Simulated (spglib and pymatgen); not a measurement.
# KLu(MoO₄)₂ in P-3m1

```cif
data_KLuMo2O8
_chemical_formula_sum 'K1 Lu1 Mo2 O8'
_space_group_name_H-M_alt 'P-3m1'
_space_group_IT_number 164
_space_group_name_Hall '-P 3 2"'
_cell_length_a 5.99662
_cell_length_b 5.99662
_cell_length_c 7.91678
_cell_angle_alpha 90.000
_cell_angle_beta 90.000
_cell_angle_gamma 120.000
loop_
_atom_site_label
_atom_site_type_symbol
_atom_site_symmetry_multiplicity
_atom_site_Wyckoff_symbol
_atom_site_fract_x
_atom_site_fract_y
_atom_site_fract_z
_atom_site_occupancy
K1 K 1 a 0.00000 0.00000 0.00000 1
Lu1 Lu 1 b 0.00000 0.00000 0.50000 1
Mo1 Mo 2 d 0.33333 0.66667 0.26130 1
O1 O 6 i 0.16798 0.33596 0.33364 1
O2 O 2 d 0.33333 0.66667 0.04050 1
```

Task: Decompose the zone-centre vibrations into irreducible representations and say which are IR or Raman active.

Result: Point group -3m, 12 atoms in the primitive cell, 36 modes. Γ = 4A1g + A2g + 5Eg + A1u + 6A2u + 7Eu. Acoustic: A2u + Eu. IR active: 5A2u + 6Eu. Raman active: 4A1g + 5Eg. Silent: A2g + A1u. (Labels as in phonopy's character tables, standard setting.)

The structure is the DFT-relaxed one (GGA, GGA+U or r2SCAN) of Materials Project entry mp-1211421. (spglib and pymatgen; tolerance 0.01 Å.)
